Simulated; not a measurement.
A set of cells, compared by their size of the site moment on Ni.

Cell A: a sheet of composition Ni2 laid out as a (111) plane of Ni (fcc, Fm-3m), 2 atoms, hexagonal cell of 2.49 Å (5.4 Å²), symmetry P-3m1 within 0.02 Å, 2.0 Å thick under 16 Å of vacuum, in-plane vectors held at the crystal's; planes from bottom to top: Ni × 2; all atoms within 0.5 Å of the crystal's sites, in a cell too small to show a reconstruction; a model cell; spin state with PBE: parallel moments, net moment 1.4 μB a cell, k-point mesh 21×21×1.
```xyz
2
Lattice="2.4897 0.0000 0.0000 1.2449 2.1562 0.0000 0.0000 0.0000 18.0328" Properties=species:S:1:pos:R:3 pbc="T T T"
Ni     2.4897     1.4374     8.0274
Ni     0.0000     0.0000    10.0054
```

Cell B: a slab of Ni (fcc, Fm-3m) cut along (111), 4 atoms, hexagonal cell of 2.49 Å (5.4 Å²), symmetry P-3m1 within 0.02 Å, 6.0 Å thick under 16 Å of vacuum, in-plane vectors held at the crystal's; planes from bottom to top: Ni × 4; all atoms within 0.5 Å of the crystal's sites, in a cell too small to show a reconstruction; spin state with PBE: parallel moments, net moment 2.7 μB a cell, k-point mesh 21×21×1.
```xyz
4
Lattice="2.4897 0.0000 0.0000 1.2449 2.1562 0.0000 0.0000 0.0000 22.0985" Properties=species:S:1:pos:R:3 pbc="T T T"
Ni     0.0000     0.0000     8.0295
Ni     1.2449     0.7187    10.0349
Ni     2.4897     1.4374    12.0636
Ni     0.0000     0.0000    14.0690
```

Cell C: a slab of Ni (fcc, Fm-3m) cut along (111), 8 atoms, hexagonal cell of 2.49 Å (5.4 Å²), symmetry P-3m1 within 0.02 Å, 14.2 Å thick under 16 Å of vacuum, in-plane vectors held at the crystal's; planes from bottom to top: Ni × 8; all atoms within 0.5 Å of the crystal's sites, in a cell too small to show a reconstruction; spin state with PBE: parallel moments, net moment 5.2 μB a cell, k-point mesh 21×21×1.
```
CELL_PARAMETERS angstrom
      2.48971     0.00000     0.00000
      1.24485     2.15615     0.00000
      0.00000     0.00000    30.22986
ATOMIC_POSITIONS crystal
  Ni 0.66667 0.66667 0.26561
  Ni 0.00000 0.00000 0.33192
  Ni 0.33333 0.33333 0.39911
  Ni 0.66667 0.66667 0.46637
  Ni 0.00000 0.00000 0.53363
  Ni 0.33333 0.33333 0.60089
  Ni 0.66667 0.66667 0.66808
  Ni 0.00000 0.00000 0.73439
```

Cell D: Ni (fcc, Fm-3m), 1 atom in the cell; spin state with PBE: net moment 0.6 μB a cell, k-point mesh 30×30×30 on the run's own vectors.
```
Ni
1.0
    0.00000     1.76049     1.76049
    1.76049     0.00000     1.76049
    1.76049     1.76049     0.00000
Ni
1
Direct
  0.00000   0.00000   0.00000
```

Computed with an electronic-structure code (plane waves, PAW), its PAW set soft_1, cutoff 420 eV, 500 eV for r2SCAN. The structures are at rest with PBE, within the held lattices; other levels are single points on them. Neutral cells; Fermi-Dirac smearing of at most 0.10 eV in the solids, energies taken to zero width. The lattices are those relaxed with PBE or held as stated, so at other levels the solids can be strained, which adds to the spread. Cells are local rest points, mostly with their start's symmetry. No search over spin orders was made beyond those shown. Values are for these cell sizes. A dispersion term ran beside these levels; it doesn't touch the electrons. Spin density integrated in a sphere around each atom; mean over the atoms, with the range where they differ.

Values (μB):

```tsv
system	PBE	r2SCAN
A	0.74	0.91
B	0.71	0.85 (0.83 to 0.87)
C	0.69 (0.66 to 0.71)	0.83 (0.80 to 0.87)
D	0.67	0.81
```

With PBE the value is lowest for D and highest for A. With r2SCAN the value is lowest for D and highest for A.

The program is a quantum-chemistry and plane-wave code.
